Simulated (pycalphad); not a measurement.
An equivalent pycalphad script:

```python
from pycalphad import Database, equilibrium, calculate, variables as v
import numpy as np
db = Database('COST507.tdb')
comps = ['ZN', 'CR', 'VA']
phases = ['BCC_A2', 'CRZN13', 'CRZN17', 'HCP_ZN', 'LIQUID']
eq = equilibrium(db, comps, phases, {v.X('CR'): 0.713, v.T: np.arange(1450, 349, -20), v.P: 101325, v.N: 1}, output=['HM', 'SM'])
```

CALPHAD calculation (pycalphad, COST 507 light-alloy database (1999)), 1 atm. No gas phase is included, though pure Zn would boil below 1177 °C. The database dates from 1999; later assessments differ in places, in temperatures and in the compounds included. Amounts are mole fractions of atoms. Kinetics are ignored, which matters at the lower temperatures.

Results at three of the temperatures:

```
T = 1350.00 K, P = 101325 Pa, N = 1 mol of atoms
G = -67846 J/mol, H = 35136 J/mol, S = 76.28 J/(mol K)  (SER reference)
chemical potentials (J/mol): Zn -91886, Cr -58169
phase             fraction      x(Zn)      x(Cr)
BCC_A2              0.6755   3.36e-05     1.0000
LIQUID              0.3245     0.8845     0.1155
```

```
T = 790.00 K, P = 101325 Pa, N = 1 mol of atoms
G = -30163 J/mol, H = 15425 J/mol, S = 57.71 J/(mol K)  (SER reference)
chemical potentials (J/mol): Zn -41382, Cr -25647
phase             fraction      x(Zn)      x(Cr)
BCC_A2              0.7117   4.91e-05     1.0000
LIQUID              0.2883     0.9952     0.0048
```

```
T = 570.00 K, P = 101325 Pa, N = 1 mol of atoms
G = -19047 J/mol, H = 6784 J/mol, S = 45.32 J/(mol K)  (SER reference)
chemical potentials (J/mol): Zn -27030, Cr -15834
phase             fraction      x(Zn)      x(Cr)
BCC_A2              0.6910   4.16e-05     1.0000
CRZN13              0.3090     0.9286     0.0714
```

Changes of the phase set, refined by bisection:

```json
[
 {"T (°C)": "489 ± 2", "phases above": "bcc + liquid", "phases below": "bcc + CRZN13"}
]
```

Database names, with the compositions (at.%) that they take in these runs: CRZN13: Zn 93 Cr 7. BCC_A2 is bcc.
